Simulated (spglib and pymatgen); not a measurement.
Space group Pbam (No. 55); a = 9.1108 Å, b = 11.4372 Å, c = 3.6227 Å, α = β = γ = 90.00°

```json
[
 {"atom": "Er", "site": "4h", "symmetry": "..m", "x": "0.1774", "y": "0.0864", "z": "0.5000"},
 {"atom": "Er", "site": "4h", "symmetry": "..m", "x": "0.0556", "y": "0.3738", "z": "0.5000"},
 {"atom": "B", "site": "4g", "symmetry": "..m", "x": "0.3891", "y": "0.0302", "z": "0.0000"},
 {"atom": "B", "site": "4g", "symmetry": "..m", "x": "0.3665", "y": "0.1841", "z": "0.0000"},
 {"atom": "B", "site": "4g", "symmetry": "..m", "x": "0.4467", "y": "0.4341", "z": "0.0000"},
 {"atom": "B", "site": "4g", "symmetry": "..m", "x": "0.0173", "y": "0.2127", "z": "0.0000"},
 {"atom": "B", "site": "4g", "symmetry": "..m", "x": "0.2509", "y": "0.4204", "z": "0.0000"},
 {"atom": "B", "site": "4g", "symmetry": "..m", "x": "0.2057", "y": "0.2644", "z": "0.0000"},
 {"atom": "Rh", "site": "4h", "symmetry": "..m", "x": "0.3605", "y": "0.3210", "z": "0.5000"}
]
```

Expand the sites to the full conventional cell.

36 atoms, in fractional coordinates:

| atom | x | y | z |
|---|---|---|---|
| Er | 0.1774 | 0.0864 | 0.5000 |
| Er | 0.3226 | 0.5864 | 0.5000 |
| Er | 0.6774 | 0.4136 | 0.5000 |
| Er | 0.8226 | 0.9136 | 0.5000 |
| Er | 0.0556 | 0.3738 | 0.5000 |
| Er | 0.4444 | 0.8738 | 0.5000 |
| Er | 0.5556 | 0.1262 | 0.5000 |
| Er | 0.9444 | 0.6262 | 0.5000 |
| B | 0.1109 | 0.5302 | 0.0000 |
| B | 0.3891 | 0.0302 | 0.0000 |
| B | 0.6109 | 0.9698 | 0.0000 |
| B | 0.8891 | 0.4698 | 0.0000 |
| B | 0.1335 | 0.6841 | 0.0000 |
| B | 0.3665 | 0.1841 | 0.0000 |
| B | 0.6335 | 0.8159 | 0.0000 |
| B | 0.8665 | 0.3159 | 0.0000 |
| B | 0.0533 | 0.9341 | 0.0000 |
| B | 0.4467 | 0.4341 | 0.0000 |
| B | 0.5533 | 0.5659 | 0.0000 |
| B | 0.9467 | 0.0659 | 0.0000 |
| B | 0.0173 | 0.2127 | 0.0000 |
| B | 0.4827 | 0.7127 | 0.0000 |
| B | 0.5173 | 0.2873 | 0.0000 |
| B | 0.9827 | 0.7873 | 0.0000 |
| B | 0.2491 | 0.9204 | 0.0000 |
| B | 0.2509 | 0.4204 | 0.0000 |
| B | 0.7491 | 0.5796 | 0.0000 |
| B | 0.7509 | 0.0796 | 0.0000 |
| B | 0.2057 | 0.2644 | 0.0000 |
| B | 0.2943 | 0.7644 | 0.0000 |
| B | 0.7057 | 0.2356 | 0.0000 |
| B | 0.7943 | 0.7356 | 0.0000 |
| Rh | 0.1395 | 0.8210 | 0.5000 |
| Rh | 0.3605 | 0.3210 | 0.5000 |
| Rh | 0.6395 | 0.6790 | 0.5000 |
| Rh | 0.8605 | 0.1790 | 0.5000 |

The structure is the DFT-relaxed one (GGA, GGA+U or r2SCAN) of Materials Project entry mp-1212905. (spglib and pymatgen; tolerance 0.01 Å.)
